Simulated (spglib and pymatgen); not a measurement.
An unreduced description of a crystal follows.

```xyz
10
Lattice="2.8461 0.0000 0.0000 1.4230 -4.5902 0.0000 1.4230 4.5902 -7.1005" Properties=species:S:1:pos:R:3 pbc="T T T"
C      1.2075     2.3300    -4.2032
C      1.2075     0.0394    -2.4281
C      2.6305     0.0304    -5.9783
C      2.6305    -2.2602    -0.6530
Cr     1.2075    -0.9680    -0.1436
Cr     2.6305     1.0379    -3.6939
Cr     4.0536    -0.9680    -4.7125
Cr     4.0536    -3.5523    -1.1623
V      2.6305    -1.3800    -2.4281
V      4.0536     1.4499    -5.9783
```

Question: What is the symmetry of this crystal? Give space group, standard cell and sites.

Answer: Orthorhombic, point group mmm, Pearson symbol oS20; the primitive cell holds 10 atoms. Sites, in one of the equivalent choices of origin:

Space group Cmcm (No. 63); a = 2.846 Å, b = 9.180 Å, c = 7.100 Å, α = β = γ = 90.00°

```csv
atom,site,symmetry,x,y,z
V,4c,m2m,0.0000,0.4041,0.2500
Cr,8f,m..,0.0000,0.1408,0.0717
C,4c,m2m,0.0000,0.2505,0.7500
C,4b,2/m..,0.0000,0.5000,0.0000
```

Structure: Materials Project mp-4253, relaxed with DFT. Worked out with spglib and pymatgen to 0.01 Å.
